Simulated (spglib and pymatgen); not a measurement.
Space group Pmn2₁ (No. 31); a = 9.264 Å, b = 3.930 Å, c = 7.890 Å, α = 90.00°, β = 90.00°, γ = 90.00°

| atom | site | symmetry | x | y | z |
|---|---|---|---|---|---|
| H | 4b | 1 | 0.0849 | 0.1572 | 0.9526 |
| Mo | 2a | m.. | 0.0000 | 0.3382 | 0.2949 |
| Cl | 4b | 1 | 0.2464 | 0.2501 | 0.2362 |
| O | 2a | m.. | 0.0000 | 0.2757 | 0.9956 |
| O | 2a | m.. | 0.0000 | 0.3004 | 0.5098 |
| O | 2a | m.. | 0.0000 | 0.7852 | 0.2648 |

Question: List the strongest reflections for Fe Kα radiation (λ = 1.93735 Å).

Answer: Simulated powder pattern, Fe Kα, λ = 1.93735 Å (kinematic, ideal powder, no thermal factors, no anomalous dispersion; the 30 strongest lines at most, above 1 %, up to 2θ = 90°):

| 2θ (°) | d (Å) | I/Imax (%) | hkl |
|---|---|---|---|
| 18.56 | 6.007 | 100 | (101) |
| 24.14 | 4.632 | 13 | (200) |
| 28.43 | 3.945 | 28 | (002) |
| 28.54 | 3.930 | 4.0 | (010) |
| 31.06 | 3.618 | 24 | (110) |
| 31.97 | 3.518 | 38 | (011) |
| 34.26 | 3.289 | 8.4 | (111) |
| 37.63 | 3.003 | 6.3 | (202) |
| 37.72 | 2.997 | 4.0 | (210) |
| 39.37 | 2.876 | 14 | (301) |
| 42.61 | 2.666 | 4.1 | (112) |
| 45.02 | 2.530 | 12 | (103) |
| 47.02 | 2.428 | 6.4 | (310) |
| 49.45 | 2.316 | 14 | (400) |
| 52.61 | 2.186 | 7.5 | (013) |
| 57.87 | 2.002 | 4.9 | (303) |
| 58.03 | 1.997 | 7.7 | (402) |
| 58.69 | 1.977 | 4.8 | (213) |
| 58.82 | 1.972 | 5.1 | (004) |
| 59.07 | 1.965 | 4.3 | (020) |
| 60.10 | 1.934 | 12 | (411) |
| 60.52 | 1.922 | 3.8 | (120) |
| 64.52 | 1.815 | 4.0 | (204) |
| 64.96 | 1.804 | 4.0 | (501) |
| 66.65 | 1.763 | 4.6 | (221) |
| 68.02 | 1.732 | 3.7 | (114) |
| 68.19 | 1.728 | 3.3 | (122) |
| 75.09 | 1.590 | 5.0 | (413) |
| 80.34 | 1.502 | 4.0 | (404) |
| 87.86 | 1.396 | 3.8 | (215) |

The structure is the DFT-relaxed one (GGA, GGA+U or r2SCAN) of Materials Project entry mp-731671. By spglib and pymatgen, symprec 0.01 Å.
